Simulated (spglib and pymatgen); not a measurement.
**PrLuO$_{3}$ in Pnma**

Space group Pnma (No. 62); a = 5.9671 Å, b = 8.2822 Å, c = 5.7331 Å, α = β = γ = 90.00°

| atom | site | symmetry | x | y | z |
|---|---|---|---|---|---|
| Pr | 4c | .m. | 0.4452 | 0.2500 | 0.0166 |
| Lu | 4a | -1 | 0.0000 | 0.0000 | 0.0000 |
| O | 8d | 1 | 0.1965 | 0.0641 | 0.3057 |
| O | 4c | .m. | 0.0513 | 0.2500 | 0.8788 |

Expand the sites to the full conventional cell.

20 atoms, in fractional coordinates:

```
atom       x       y       z
----  ------  ------  ------
Pr    0.0548  0.7500  0.5166
Pr    0.4452  0.2500  0.0166
Pr    0.5548  0.7500  0.9834
Pr    0.9452  0.2500  0.4834
Lu    0.0000  0.0000  0.0000
Lu    0.0000  0.5000  0.0000
Lu    0.5000  0.0000  0.5000
Lu    0.5000  0.5000  0.5000
O     0.1965  0.0641  0.3057
O     0.1965  0.4359  0.3057
O     0.3035  0.5641  0.8057
O     0.3035  0.9359  0.8057
O     0.6965  0.0641  0.1943
O     0.6965  0.4359  0.1943
O     0.8035  0.5641  0.6943
O     0.8035  0.9359  0.6943
O     0.0513  0.2500  0.8788
O     0.4487  0.7500  0.3788
O     0.5513  0.2500  0.6212
O     0.9487  0.7500  0.1212
```

The structure is the DFT-relaxed one (GGA, GGA+U or r2SCAN) of Materials Project entry mp-21872. (spglib and pymatgen; tolerance 0.01 Å.)
